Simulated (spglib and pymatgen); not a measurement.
This cell was written in a non-standard basis with a shifted origin.

```xyz
21
Lattice="7.9731 -4.6033 0.0000 5.3154 0.0000 -9.5436 -7.9731 4.6033 9.5436" Properties=species:S:1:pos:R:3 pbc="T T T"
Na     6.9184    -0.9729    -2.9354
Na     4.2607     0.5615    -6.8429
Na     1.6031     2.0959    -4.9436
Na     6.9184    -0.9729    -8.8511
O      7.2945    -2.5016    -4.7359
O      3.1149    -1.4115     2.4930
O      1.2269     0.5557     2.4930
O     -2.1024     1.6627     7.2557
O      2.6507     0.9947     0.0450
O      5.4066    -0.5343    -4.7359
O      3.8309    -0.8964    -2.2879
O      8.3959    -3.6851    -2.2879
O      4.6905    -1.0495     0.0450
O      0.1255     1.7392     0.0450
O     -2.1904     2.5403     2.4930
O      2.7388     0.1171    -4.7359
Ti     1.6031     2.0959    -1.3888
Ti     4.2607     0.5615    -0.8541
Ti     6.9184    -0.9729    -5.8932
Ti     4.2607     0.5615    -3.8156
Ti     9.5762    -2.5074    -7.9709
```

Reduce this cell to its standard setting and name the space group.

Trigonal, point group -3, Pearson symbol hP21; the primitive cell holds 21 atoms. Sites, in one of the equivalent choices of origin:

Space group P-3 (No. 147); a = 5.315 Å, b = 5.315 Å, c = 9.544 Å, α = 90.00°, β = 90.00°, γ = 120.00°

```
atom  site  symmetry       x       y       z
----  ----  --------  ------  ------  ------
Na      2d       3..  0.6667  0.3333  0.4005
Na      2c       3..  0.0000  0.0000  0.1901
Ti      2d       3..  0.6667  0.3333  0.0280
Ti      1b      -3..  0.0000  0.0000  0.5000
Ti      2d       3..  0.3333  0.6667  0.2823
O       6g         1  0.0166  0.5892  0.1222
O       6g         1  0.0953  0.3321  0.3787
```

Coordinates from mp-555678 of the Materials Project (computed, not measured). (spglib and pymatgen; tolerance 0.01 Å.)
